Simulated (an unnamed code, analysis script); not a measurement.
Records of electronic-structure calculations.

```
Fixed-spin-moment curve of Ni3Sn2S2
1.0
     2.72972    1.57601    4.38954
    -2.72972    1.57601    4.38954
     0.00000   -3.15201    4.38954
Ni Sn S
3 2 2
Direct
  0.00000 0.50000 0.50000
  0.50000 0.00000 0.50000
  0.50000 0.50000 0.00000
  0.50000 0.50000 0.50000
  0.00000 0.00000 0.00000
  0.21500 0.21500 0.21500
  0.78500 0.78500 0.78500
# method: PBE, PAW set soft_2; collinear runs at fixed total moment and in a field on the spins (and 4 further levels or steps)
# program: the unnamed code and analysis script 1
# settings of one run: cutoff 420 eV, 9×9×9 k-mesh, Fermi-Dirac occupations, smearing width 0.05 eV
# state of the free run: non-magnetic
# net moment of the free run: 0 μB
# energy of the free run from the state without spin: 0 meV a cell
# lowest of the fixed moments tried: M = 0 μB, 0 meV
# dM/dB between 0 and 300 T: 0.444 μB a cell per 1000 T
```

Wall times in the study that this comes from, which may hold more runs than are used here (unnamed code, Ni3Sn2S2, 7 atoms, cutoff 420 eV), on shared hosts:

| run | level | k-mesh | hardware | runs | wall time |
| --- | --- | --- | --- | --- | --- |
| SCF | PBE, spin-polarised | 8×8×8 | 1 thread of Arm Neoverse V2 | 1 | 88 s |
| SCF | PBE, spin-polarised | 9×9×9 | 2 threads of Arm Neoverse V2 | 1 | 49 s |
| SCF | PBE | 9×9×9 | 1 thread of Arm Neoverse V2 | 2 | 25 to 29 s each |
| SCF | PBE, spin-polarised | 9×9×9 | 1 thread of Arm Neoverse V2 | 13 | 91 s to 4.7 min each |
| SCF (altered settings) | PBE, spin-polarised | 9×9×9 | 2 threads of Arm Neoverse V2 | 1 | 1.8 min |

[Logs and program files are shortened in this print: banners, set-up blocks, solver, clock and traceback lines can be left out without a mark of their own.]

[Logs are printed without paths, hosts, clocks, repeated set-up lines and the standing remarks that a program may print on its own settings, such as how far it seeks lower states.]

[Hosts, paths, dates, database ids (printed as entryN), source tags and the programs' standing remarks are cut or masked in the printed files.]
